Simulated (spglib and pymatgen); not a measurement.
Space group Fm-3m (No. 225); a = b = c = 11.648 Å, α = β = γ = 90.00°

```csv
atom,site,symmetry,x,y,z
K,8c,-43m,0.2500,0.2500,0.2500
Yb,24e,4m.m,0.0000,0.0000,0.2719
F,48h,m.m2,0.0000,0.1683,0.1683
F,32f,.3m,0.3865,0.3865,0.3865
```

What layers does a cut along (110) meet, and what is the surface unit cell?

Surface mesh 8.237 Å × 11.648 Å, angle 90.0°, area 95.94 Å². The stacking repeats (up to a lateral shift) every 4.118 Å. Layers (atoms within 0.1 Å grouped), per mesh:

```tsv
layer	height (Å)	atoms	formal charge	gap to next (Å)
1	0.00	F6 K2 Yb2	+2	1.38
2	1.38	F5	-5	0.50
3	1.87	F2 Yb2	+4	0.37
4	2.24	Yb2 F2	+4	0.50
5	2.74	F5	-5	1.38
```

With formal charges K +1, Yb +3, F -1: the layers are charged, but a repeat unit that starts at layer 4 has no dipole, Tasker type II (non-polar for that cut).

The structure is the DFT-relaxed one (GGA, GGA+U or r2SCAN) of Materials Project entry mp-640562. Analysis: spglib and pymatgen, 0.01 Å.
